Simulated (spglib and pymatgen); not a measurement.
Sr(AsRu)$_{2}$: one structure

An unreduced description of a crystal follows.

```cif
data_As2Ru2Sr
_chemical_formula_sum 'As2 Ru2 Sr1'
_space_group_name_H-M_alt 'P 1'
_space_group_IT_number 1
_cell_length_a 5.90407
_cell_length_b 4.17481
_cell_length_c 6.41950
_cell_angle_alpha 71.024
_cell_angle_beta 90.000
_cell_angle_gamma 135.000
loop_
_space_group_symop_operation_xyz
  'x, y, z'
loop_
_atom_site_label
_atom_site_type_symbol
_atom_site_fract_x
_atom_site_fract_y
_atom_site_fract_z
_atom_site_occupancy
As1 As 0.26118 0.44774 0.62873 1
As2 As 0.54762 0.02062 0.05585 1
Ru1 Ru 0.65440 0.73418 0.84229 1
Ru2 Ru 0.15440 0.73418 0.84229 1
Sr1 Sr 0.90440 0.73418 0.34229 1
```

Problem. Determine the space group and list the independent atoms.

Solution. Tetragonal, point group 4/mmm, Pearson symbol tI10; the primitive cell holds 5 atoms. Sites, in one of the equivalent choices of origin:

Space group I4/mmm (No. 139); a = 4.175 Å, b = 4.175 Å, c = 11.401 Å, α = 90.00°, β = 90.00°, γ = 90.00°

| atom | site | symmetry | x | y | z |
|---|---|---|---|---|---|
| Sr | 2a | 4/mmm | 0.0000 | 0.0000 | 0.0000 |
| As | 4e | 4mm | 0.0000 | 0.0000 | 0.3568 |
| Ru | 4d | -4m2 | 0.0000 | 0.5000 | 0.2500 |

The structure is the DFT-relaxed one (GGA, GGA+U or r2SCAN) of Materials Project entry mp-4404. (spglib and pymatgen; tolerance 0.01 Å.)
